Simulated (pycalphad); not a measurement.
CALPHAD calculation (pycalphad, COST 507 light-alloy database (1999)), 1 atm. The data set is of 1999 and partly superseded.

How does the equilibrium phase assembly of Al-6.083Zn-2.657Sn (wt.%) change on cooling from 1100 K to 360 K?


```tsv
T (K)	phases above	phases below
919.3	liquid	fcc + liquid
485.2	fcc + liquid	bct (Sn) + fcc + liquid
485.0	bct (Sn) + fcc + liquid	bct (Sn) + fcc
403.2	bct (Sn) + fcc	bct (Sn) + fcc + hcp (Zn)
```
Changes were sought between steps of 20 K, so a narrower field can be missed.
